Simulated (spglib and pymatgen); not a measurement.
```yaml
crystal:
  lattice:
    - [0.00000, 5.99214, 5.99214]
    - [5.99214, 0.00000, 5.99214]
    - [5.99214, 5.99214, 0.00000]
  atoms:
    - { symbol: Cs, position: [0.75000, 0.75000, 0.75000] }
    - { symbol: Cs, position: [0.25000, 0.25000, 0.25000] }
    - { symbol: Y, position: [0.00000, 0.00000, 0.00000] }
    - { symbol: In, position: [0.50000, 0.50000, 0.50000] }
    - { symbol: Br, position: [0.76605, 0.23395, 0.23395] }
    - { symbol: Br, position: [0.23395, 0.76605, 0.76605] }
    - { symbol: Br, position: [0.23395, 0.76605, 0.23395] }
    - { symbol: Br, position: [0.76605, 0.23395, 0.76605] }
    - { symbol: Br, position: [0.23395, 0.23395, 0.76605] }
    - { symbol: Br, position: [0.76605, 0.76605, 0.23395] }
```

### Question
Convert this structure to an XYZ file.

### Answer

```xyz
10
Lattice="0.0000 5.9921 5.9921 5.9921 0.0000 5.9921 5.9921 5.9921 0.0000" Properties=species:S:1:pos:R:3 pbc="T T T"
Cs     8.9882     8.9882     8.9882
Cs     2.9961     2.9961     2.9961
Y      0.0000     0.0000     0.0000
In     5.9921     5.9921     5.9921
Br     2.8037     5.9921     5.9921
Br     9.1806     5.9921     5.9921
Br     5.9921     2.8037     5.9921
Br     5.9921     9.1806     5.9921
Br     5.9921     5.9921     2.8037
Br     5.9921     5.9921     9.1806
```

Structure: Materials Project mp-1113063, relaxed with DFT. Worked out with spglib and pymatgen to 0.01 Å.
